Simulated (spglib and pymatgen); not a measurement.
Space group Cmcm (No. 63); a = 3.322 Å, b = 19.582 Å, c = 3.138 Å, α = β = γ = 90.00°

```json
[
 {"atom": "Nb", "site": "4c", "symmetry": "m2m", "x": "0.0000", "y": "0.5689", "z": "0.2500"},
 {"atom": "Nb", "site": "4c", "symmetry": "m2m", "x": "0.0000", "y": "0.2976", "z": "0.2500"},
 {"atom": "B", "site": "4c", "symmetry": "m2m", "x": "0.0000", "y": "0.0229", "z": "0.7500"},
 {"atom": "B", "site": "4c", "symmetry": "m2m", "x": "0.0000", "y": "0.1157", "z": "0.7500"},
 {"atom": "B", "site": "4c", "symmetry": "m2m", "x": "0.0000", "y": "0.1649", "z": "0.2500"}
]
```

Problem. List all atoms of the conventional cell.

Solution. 20 atoms, in fractional coordinates:

```
atom       x       y       z
----  ------  ------  ------
Nb    0.0000  0.4311  0.7500
Nb    0.0000  0.5689  0.2500
Nb    0.5000  0.0689  0.2500
Nb    0.5000  0.9311  0.7500
Nb    0.0000  0.2976  0.2500
Nb    0.0000  0.7024  0.7500
Nb    0.5000  0.2024  0.7500
Nb    0.5000  0.7976  0.2500
B     0.0000  0.0229  0.7500
B     0.0000  0.9771  0.2500
B     0.5000  0.4771  0.2500
B     0.5000  0.5229  0.7500
B     0.0000  0.1157  0.7500
B     0.0000  0.8843  0.2500
B     0.5000  0.3843  0.2500
B     0.5000  0.6157  0.7500
B     0.0000  0.1649  0.2500
B     0.0000  0.8351  0.7500
B     0.5000  0.3351  0.7500
B     0.5000  0.6649  0.2500
```

Structure: Materials Project mp-1080021, relaxed with DFT. By spglib and pymatgen, symprec 0.01 Å.
